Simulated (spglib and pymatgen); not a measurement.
```cif
data_B8Lu4Os4
_chemical_formula_sum 'Lu4 B8 Os4'
_space_group_name_H-M_alt 'Pnma'
_space_group_IT_number 62
_space_group_name_Hall '-P 2ac 2n'
_cell_length_a 5.81916
_cell_length_b 5.26280
_cell_length_c 6.30595
_cell_angle_alpha 90.000
_cell_angle_beta 90.000
_cell_angle_gamma 90.000
loop_
_atom_site_label
_atom_site_type_symbol
_atom_site_symmetry_multiplicity
_atom_site_Wyckoff_symbol
_atom_site_fract_x
_atom_site_fract_y
_atom_site_fract_z
_atom_site_occupancy
Lu1 Lu 4 c 0.01060 0.25000 0.66649 1
B1 B 8 d 0.36043 0.08189 0.46356 1
Os1 Os 4 c 0.17742 0.25000 0.18097 1
```

Problem. List the strongest reflections for Ag Kα radiation (λ = 0.560885 Å).

Solution. Simulated powder pattern, Ag Kα, λ = 0.560885 Å (kinematic, ideal powder, no thermal factors, no anomalous dispersion; the 30 strongest lines at most, above 1 %, up to 2θ = 30°):

```
2θ (°)  I/Imax (%)          hkl
------  ----------  -----------
9.69            12        (111)
10.21           29        (002)
11.61           20        (102)
12.19           13        (201)
12.24           63        (020)
12.65           25        (210)
13.13           80        (112)
13.64          100        (211)
15.96           24        (022)
16.28           13        (212)
16.90           18        (122)
17.30           11        (221)
17.40           12        (301)
17.43           19        (113)
21.24          7.9        (104)
21.33           12        (321)
21.52          7.7        (230)
21.81           19        (132)
22.12           49  (231)+(114)
22.69           22        (303)
22.82          7.9        (401)
23.65           12        (411)
24.58          9.1        (124)
24.61          9.7        (040)
24.68          6.2        (133)
25.86           33        (323)
25.97           11        (421)
28.24           11        (134)
28.74          8.6        (215)
29.47          6.0        (431)
```

The structure is the DFT-relaxed one (GGA, GGA+U or r2SCAN) of Materials Project entry mp-1189270. By spglib and pymatgen, symprec 0.01 Å.
